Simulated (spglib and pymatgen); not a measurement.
# MgH$_{2}$ in Pnma

Space group Pnma (No. 62); a = 5.301 Å, b = 3.113 Å, c = 5.997 Å, α = β = γ = 90.00°

| atom | site | symmetry | x | y | z |
|---|---|---|---|---|---|
| Mg | 4c | .m. | 0.2485 | 0.2500 | 0.1033 |
| H | 4c | .m. | 0.0226 | 0.7500 | 0.3331 |
| H | 4c | .m. | 0.3609 | 0.2500 | 0.4253 |

Generate every atomic position in the conventional cell.

12 atoms, in fractional coordinates:

```json
[
 {"atom": "Mg", "x": "0.2485", "y": "0.2500", "z": "0.1033"},
 {"atom": "Mg", "x": "0.2515", "y": "0.7500", "z": "0.6033"},
 {"atom": "Mg", "x": "0.7485", "y": "0.2500", "z": "0.3967"},
 {"atom": "Mg", "x": "0.7515", "y": "0.7500", "z": "0.8967"},
 {"atom": "H", "x": "0.0226", "y": "0.7500", "z": "0.3331"},
 {"atom": "H", "x": "0.4774", "y": "0.2500", "z": "0.8331"},
 {"atom": "H", "x": "0.5226", "y": "0.7500", "z": "0.1669"},
 {"atom": "H", "x": "0.9774", "y": "0.2500", "z": "0.6669"},
 {"atom": "H", "x": "0.1391", "y": "0.7500", "z": "0.9253"},
 {"atom": "H", "x": "0.3609", "y": "0.2500", "z": "0.4253"},
 {"atom": "H", "x": "0.6391", "y": "0.7500", "z": "0.5747"},
 {"atom": "H", "x": "0.8609", "y": "0.2500", "z": "0.0747"}
]
```

Structure: Materials Project mp-23712, relaxed with DFT. (spglib and pymatgen; tolerance 0.01 Å.)
